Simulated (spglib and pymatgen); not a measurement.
A powder of Ce$_{2}$MgSi$_{2}$ is tetragonal.

Simulated powder pattern, Cu Kα1, λ = 1.54056 Å (kinematic, ideal powder, no thermal factors, no anomalous dispersion; the 18 strongest lines at most, above 1 %, up to 2θ = 90°):

| 2θ (°) | I/Imax (%) |
|---|---|
| 16.97 | 9.1 |
| 20.43 | 30 |
| 24.08 | 23 |
| 26.98 | 41 |
| 31.78 | 50 |
| 34.07 | 100 |
| 34.32 | 8.9 |
| 38.52 | 18 |
| 41.54 | 17 |
| 50.23 | 15 |
| 50.95 | 19 |
| 52.53 | 8.5 |
| 55.45 | 25 |
| 56.95 | 15 |
| 57.94 | 11 |
| 67.76 | 16 |
| 71.02 | 12 |
| 78.63 | 8.1 |

Task: Assign Miller indices and find the cell.

Result: Centring P, a = b = 7.3845 Å, c = 4.3439 Å, α = β = γ = 90.00°. Lines: 16.97° (110), 20.43° (001), 24.08° (200), 26.98° (210), 31.78° (201), 34.07° (211), 34.32° (220), 38.52° (310), 41.54° (002), 50.23° (212), 50.95° (410), 52.53° (330), 55.45° (411), 56.95° (331), 57.94° (312), 67.76° (412), 71.02° (213), 78.63° (531). The structure behind the pattern has space group P4/mbm (No. 127); the lines alone need not fix it.

Coordinates from mp-505296 of the Materials Project (computed, not measured). Analysis: spglib and pymatgen, 0.01 Å.
